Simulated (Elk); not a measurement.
# Parameter sweep on Cd (Im-3m, 1 atom in the cell)

```xyz
1
Lattice="-1.7547 1.7547 1.7547 1.7547 -1.7547 1.7547 1.7547 1.7547 -1.7547" Properties=species:S:1:pos:R:3 pbc="T T T"
Cd     0.0000     0.0000     0.0000
```

Base run A: PBE, all-electron FP-LAPW, Elk's shipped species files, LAPW+lo basis run with Elk, self-consistent single point.

Its settings: xctype = 20; rgkmax = 7.5; stype = 1; swidth = 0.00367493 Ha; ngridk = 9 9 9; gmaxvr = 14 1/bohr; nxoapwlo = 1.

The starting cell was generated: these elements placed on a structure prototype, without a prior relaxation; it need not be a known phase or ordering of this composition. Values depend on the basis (sphere radii, cutoffs, local orbitals), which need not be converged.

ΔE is the total energy (no entropy term) per atom less that of run A. 

In an all-electron method the total energy should not depend on the sphere radii; what changes here is the error of basis and core treatment. Runs F, G, H are off by more than 1 eV/atom: their energies cannot be trusted.

Run A gave: basis size 85.

Runs:
- B: rmtscf, rmtall = 0.95, default
- C: rmtscf, rmtall = 0.9, default
- D: rmtscf, rmtall = 0.85, default
- E: rmtscf, rmtall = 0.8, default
- F: rmtscf, rmtall = 0.7, default
- G: rmtscf, rmtall = default, 1.6 bohr
- H: rmtscf, rmtall = default, 1.8 bohr
- I: rmtscf, rmtall = default, 2 bohr

**Question.** What does run D change against A?

**Answer.** The total energy rises by 455 meV/atom.

**Question.** What does run E change against A?

**Answer.** The total energy goes up by 596 meV/atom.

| run | ΔE (meV/atom) | basis size |
|---|---|---|
| A | 0.00 | 85 |
| B | 138.8 | 96 |
| C | 296.7 | 105 |
| D | 455.3 | 121 |
| E | 595.9 | 152 |
| F | -168326.4 | 197 |
| G | -189449.7 | 278 |
| H | -171829.0 | 206 |
| I | 688.0 | 157 |
